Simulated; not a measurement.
Worked example: self-consistent single point of AuCl (P4_2/mmc, 4 atoms in the cell) in the unnamed code

Computed with PBE (plane waves, PAW; the unnamed code).

The input file:

Input for the unnamed code:
```yaml
crystal:
  lattice:
    - [3.347451, 0.000000, 0.000000]
    - [0.000000, 3.347451, 0.000000]
    - [0.000000, 0.000000, 5.894214]
  atoms:
    - { symbol: Au, position: [0.000000, 0.500000, 0.000000] }
    - { symbol: Au, position: [0.500000, 0.000000, 0.500000] }
    - { symbol: Cl, position: [0.000000, 0.000000, 0.250000] }
    - { symbol: Cl, position: [0.000000, 0.000000, 0.750000] }
basis:
  ecutwfc: 420.0
kpoints:
  mp_grid: { grid: [8, 8, 5] }
hamiltonian:
  xc: pbe
  pseudopotentials: { kind: paw }
scf:
  occupations: { method: fermi_dirac, width: 0.136 }
output:
  forces: true
  eigenvalues: true
  stress: true
```

Output, abridged:

```
WARN dft: RAYON_NUM_THREADS=1 ignored (pool sized by the plan → 1); use --threads N
Pseudopotentials: kind: paw
Pseudopotential: Au, paw, valence charge 19
Pseudopotential: Cl, paw, valence charge 7
Crystal: 4 atoms, lattice volume = 66.047 Å³
Basis set: ecut = 420 eV, 1307 PW (Γ), exchange–correlation on 48×48×80 points (8 copies of the dense FFT grid, shifted against one another)
Bands: 32, of which v1, the nominal top of the filled ones, is band 26 counted from 1 (25 counted from 0)
Symmetry: 16 space group operations
Space group: P42/mmc (ITA 131), of the structure as read, at distance tolerance 4.0e-5 Å
k-points: 45 of 320
Initial density: superposition of atomic densities (neutral atoms: chi_scale 0, normalization atom), corrected by the library's trained network
Initial wavefunctions: pseudopotential atomic-orbital guess
Eigensolver: davidson
Functional: x = pbe(κ = 0.804, μ = 0.2195149727645171), c = pbe(β = 0.06672455060314922)
SCF iter   1: F=—  HF=-28451.618921 eV  |F-HF|=—  |Δ(HF+E_count)|=         —  Δρ=1.44e-2  dr2=8.88e-2  ethr=1.77e-3  ⟨swp⟩=5.7  Hψ=6068  notcnv=0
all-band conjugate gradients solve this SCF's bands
preconditioner: auto → LDOS
SCF iter   2: F=—  HF=-28451.607378 eV  |F-HF|=—  |Δ(HF+E_count)|=   1.15e-2  Δρ=8.95e-3  dr2=4.89e-2  ethr=1.71e-4  ⟨swp⟩=2.0  Hψ=3142  notcnv=0
preconditioner: auto → Kerker (q_TF=auto, 2.622 Å⁻¹)
SCF iter   3: F=—  HF=-28451.592550 eV  |F-HF|=—  |Δ(HF+E_count)|=   1.48e-2  Δρ=2.18e-3  dr2=9.17e-4  ethr=9.40e-5  ⟨swp⟩=2.5  Hψ=2358  notcnv=0
SCF iter   4: F=—  HF=-28451.592505 eV  |F-HF|=—  |Δ(HF+E_count)|=   4.55e-5  Δρ=1.93e-4  dr2=2.02e-5  ethr=1.76e-6  ⟨swp⟩=2.0  Hψ=2608  notcnv=0
SCF iter   5: F=—  HF=-28451.592496 eV  |F-HF|=—  |Δ(HF+E_count)|=   9.01e-6  Δρ=5.60e-5  dr2=1.92e-6  ethr=3.88e-8  ⟨swp⟩=2.1  Hψ=2084  notcnv=0
SCF iter   6: F=—  HF=-28451.592496 eV  |F-HF|=—  |Δ(HF+E_count)|=   6.09e-7  Δρ=1.36e-5  dr2=1.09e-7  ethr=3.70e-9  ⟨swp⟩=2.1  Hψ=2164  notcnv=0
SCF iter   7: F=-28451.592496 eV  HF=-28451.592496 eV  |F-HF|=7.89e-9  |Δ(HF+E_count)|=   9.06e-8  Δρ=3.62e-6  dr2=8.14e-9  ethr=1.92e-10  ⟨swp⟩=5.0  Hψ=5571  notcnv=0
SCF 1 converged in 7 iterations: F = -28451.592496 eV  dr2 = 8.14e-9
SCF converged after 7 iterations
Free energy (F): -28451.592496 eV
Harris-Foulkes:  -28451.592496 eV  (|F-HF|=7.89e-9)
Internal energy: -28451.524906 eV  (E = F + TS)
E sigma→0 (E₀):  -28451.558701 eV
Entropy (-TS):   -0.067591 eV (-16.898 meV/atom)
Fermi energy:    16.530151 eV
--- Per-component energies (eV) ---
  E_band       = -541.054654
  E_kinetic    = 1566.369258
  E_local      = -4978.447635  (includes V_loc(G=0)·N_el)
  E_nonlocal   = 210.943992
  E_hartree    = 2094.374093
  E_xc         = -679.518806
  E_vxc        = -807.273273  (∫ρ·V_xc dr)
  E_paw        = -20735.709089  (= ΣΔE_a)
  E_vpaw       = -721.399250  (= ΣTr[D̂ρ^β])
  E_aug_tail   = 0.003015  (compensation charges beyond the density's cutoff)
  E_ewald      = -5929.539734
  E_smearing   = -0.067591  (= −TS)
  E_closure    = -0.000000  (closes the sum)
  Σ components = -28451.592496   (vs F -28451.592496, Δ=0.00e0)
--- Forces (eV/Å), atoms counted from 1 ---
  atom   1  Au     0.00000000    -0.00000000     0.00000000
   [... zero for the other atoms too ...]
  max |Σ_I F_I| component: 1.67e-16 eV/Å
--- Stress (GPa, compression-positive) ---
       55.467095       0.000000       0.000000
        0.000000      55.467095      -0.000000
        0.000000      -0.000000      87.325104
  P = ⅓ Tr σ = 66.0864 GPa (660.864 kbar)
  The stress holds the Pulay correction. Without it, at fixed plane waves, as pw.x and ABINIT print it: P = 66.0366 GPa
--- Band table (eV; the first three rows and the last of 45) ---
  k-point 0: bands = ["-90.1859", "-90.1857", "-41.8709", "-41.8709", "-41.7520", "-41.7392", "-41.6109", "-41.6109", "-4.1450", "-2.2972", "4.0463", "6.7261", "6.7261", "9.2389", "9.9390", "9.9390", "9.9817", "10.3729", "10.9383", "11.2763", [...]
  k-point 1: bands = ["-90.1859", "-90.1857", "-41.8709", "-41.8709", "-41.7508", "-41.7404", "-41.6109", "-41.6109", "-4.0136", "-2.5468", "4.5215", "6.7518", "6.7518", "8.6756", "9.6284", "9.6284", "10.0453", "10.1590", "11.1018", "11.3153", [...]
  k-point 2: bands = ["-90.1859", "-90.1858", "-41.8709", "-41.8709", "-41.7476", "-41.7436", "-41.6109", "-41.6109", "-3.6391", "-3.0940", "5.7217", "6.7966", "6.7966", "7.2542", "9.2938", "9.2938", "10.1725", "10.1881", "11.1402", "11.2892", [...]
  k-point 44: bands = ["-90.1851", "-90.1851", "-41.8976", "-41.8953", "-41.7407", "-41.7407", "-41.6265", "-41.6256", "-2.6296", "-2.5789", "6.3981", "6.3981", "7.0454", "7.2307", "7.4919", "7.4919", "10.3187", "10.7677", "11.2821", "11.2821", [...]
```

The run converged in 7 iterations.

The starting cell was generated: these elements placed on a structure prototype, without a prior relaxation; it need not be a known phase or ordering of this composition. Its lattice was rescaled by a random factor within 2.5 % of one. Spin-orbit coupling is off. With a pressure of about 66 GPa the cell is away from its equilibrium volume at this level. The unnamed code's pressure includes its estimate of the finite-basis (Pulay) stress. The run gives no clean gap (levels at the Fermi energy touch, overlap or are partly filled at this smearing), which alone does not show that the compound is a metal.
